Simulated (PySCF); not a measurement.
Gas-phase reaction: 3 N₂ + 5 SiH₄ ⇌ 3 SiH₂(NH₂)₂ + 2 SiH

Computed with PySCF and rigid-rotor harmonic-oscillator thermochemistry at 1 bar. † marks an energy on the PBE0/def2-TZVP geometry and frequencies; other levels use their own. CCSD(T) freezes the core. 6-31G* has spherical d functions here. Open shells (unrestricted): SiH (multiplicity 2); the rest are closed-shell singlets. Spin-orbit splitting is ignored; it lowers the true energy and changes the entropy of SiH. SiH₂(NH₂)₂: computed as isolated molecules; such fragments, hydroxides, amides, oligomers or adducts are transient or little studied in the gas. CCSD(T) isn't extrapolated to the basis-set limit.

LDA/def2-TZVP† gives ΔH°(298 K) = -80 kJ.

Question: What do CCSD(T)/def2-SVP†, ωB97X-V/def2-TZVP†, HF/6-31G* give?

Answer: CCSD(T)/def2-SVP†: 362 kJ; ωB97X-V/def2-TZVP†: 178 kJ; HF/6-31G*: 332 kJ. For scale, ΔH°(298 K) is -80 kJ at this level, 140 kJ at ωB97M-V/def2-TZVP†, and runs from -152 to 362 kJ over the 20 levels computed.
